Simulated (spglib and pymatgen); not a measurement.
A powder of La(CuSn)2 is tetragonal.

Simulated powder pattern, Ag Kα, λ = 0.560885 Å (kinematic, ideal powder, no thermal factors, no anomalous dispersion; the 18 strongest lines at most, above 1 %, up to 2θ = 30°):

| 2θ (°) | I/Imax (%) |
|---|---|
| 10.14 | 12 |
| 10.58 | 11 |
| 11.56 | 63 |
| 11.81 | 100 |
| 14.35 | 72 |
| 15.81 | 26 |
| 16.76 | 27 |
| 18.47 | 35 |
| 20.35 | 26 |
| 20.86 | 15 |
| 22.14 | 23 |
| 23.47 | 8.5 |
| 23.59 | 28 |
| 25.87 | 11 |
| 27.62 | 10 |
| 28.36 | 16 |
| 28.94 | 8.5 |
| 29.31 | 13 |

### Question
Assign Miller indices and find the cell.

### Answer
Centring P, a = b = 4.490 Å, c = 10.645 Å, α = β = γ = 90.00°. Lines: 10.14° (110), 10.58° (111), 11.56° (103), 11.81° (112), 14.35° (200), 15.81° (114), 16.76° (105), 18.47° (213), 20.35° (220), 20.86° (116), 22.14° (215), 23.47° (303), 23.59° (312)+(117), 25.87° (314), 27.62° (323), 28.36° (208), 28.94° (400), 29.31° (316)+(119). The structure behind the pattern has space group P4/nmm, origin choice 1 (No. 129); the lines alone need not fix it.

Structure: Materials Project mp-636264, relaxed with DFT. Worked out with spglib and pymatgen to 0.01 Å.
